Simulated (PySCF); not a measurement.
Si(H)2(Vi)2, SMILES C=C[SiH2]C=C (C4H8Si) at its B3LYP/def2-SVP optimised geometry (Å):

```
13

Si    -1.6014    -0.3524     0.0000
C     -2.2930    -1.2127    -1.5203
C     -3.0757    -0.6173    -2.4317
C      0.2773    -0.3524     0.0000
C      1.0303    -0.9268     0.9491
H     -2.1262     1.0478     0.0000
H     -2.0493    -1.0478     1.2458
H     -2.0349    -2.2697    -1.6777
H     -3.4586    -1.1496    -3.3106
H     -3.3735     0.4341    -2.3415
H      0.7937     0.1435    -0.8343
H      2.1262    -0.9115     0.9150
H      0.5854    -1.4403     1.8097
```

Level of theory: B3LYP/def2-TZVP (PySCF 2.14.0). Cells within 0.4 Å of a nucleus heavier than hydrogen are left out (blank, or x).

Map of the log10 of the electron density (e/bohr³), floored at −4 on the plane z = 1.0 Å:

```
|0000000000000000000000000000000|
|0000000000000000000000000000000|
|0000000000000000000000000000000|
|0000000000000000000000000000000|
|0000000000000000000000000000000|
|0000000000000000000000000000000|
|0000000000000000000000000000000|
|0000001121110000000000000000000|
|0000112233221000000000000000000|
|0000123344332111111000000000000|
|0001234454433222222211000000000|
|0001234555543333333322100000000|
|0002345565554444444433211000000|
|0012345566555555555544322100000|
|0012345666665566666655443210000|
|0012345677666667777776654320000|
|0012456777776667888887765431000|
|001345678887666789xx99876532000|
|001345789987666789xx99986532000|
|001245789876656789xx99986532000|
|0012356777765556788888765431000|
|0002345666654456677776654321000|
|0001234455443345566655443210000|
|0000123333332234455444322100000|
|0000011222211122333332210000000|
|0000000011000011222211100000000|
|0000000000000000011000000000000|
|0000000000000000000000000000000|
|0000000000000000000000000000000|
|0000000000000000000000000000000|
|0000000000000000000000000000000|
```
Scale: ten equal steps from -4.00 (start of '0') to -0.448 (end of '9'), in the order '0123456789'; x runs from -4.50 to 4.50, y from -4.50 (bottom) to 4.50 (top).
